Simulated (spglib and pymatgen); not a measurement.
**BaNaSmWO6: a form to analyse**

```cif
data_Ba4Na4O24Sm4W4
_chemical_formula_sum 'Na4 Ba4 Sm4 W4 O24'
_space_group_name_H-M_alt 'F-43m'
_space_group_IT_number 216
_space_group_name_Hall 'F -4 2 3'
_cell_length_a 8.51744
_cell_length_b 8.51744
_cell_length_c 8.51744
_cell_angle_alpha 90.000
_cell_angle_beta 90.000
_cell_angle_gamma 90.000
loop_
_atom_site_label
_atom_site_type_symbol
_atom_site_symmetry_multiplicity
_atom_site_Wyckoff_symbol
_atom_site_fract_x
_atom_site_fract_y
_atom_site_fract_z
_atom_site_occupancy
Na1 Na 4 c 0.25000 0.25000 0.25000 1
Ba1 Ba 4 d 0.75000 0.75000 0.75000 1
Sm1 Sm 4 a 0.00000 0.00000 0.00000 1
W1 W 4 b 0.50000 0.50000 0.50000 1
O1 O 24 f 0.00000 0.00000 0.27043 1
```

Treat the ions as point charges Ba +2, Na +1, Sm +3, W +6, O -2: what are the Madelung potentials and the lattice sum per formula unit?

Ewald energy -393.82 eV per BaNaSmWO6 (-37998 kJ/mol). Potentials: Na (4c) -11.74 V, Ba (4d) -17.65 V, Sm (4a) -31.83 V, W (4b) -59.92 V, O (24f) 23.80 V (zero of potential: the cell average). This is the point-charge term alone, without repulsion, polarisation or covalency.

The structure is the DFT-relaxed one (GGA, GGA+U or r2SCAN) of Materials Project entry mp-1516529. Worked out with spglib and pymatgen to 0.01 Å.
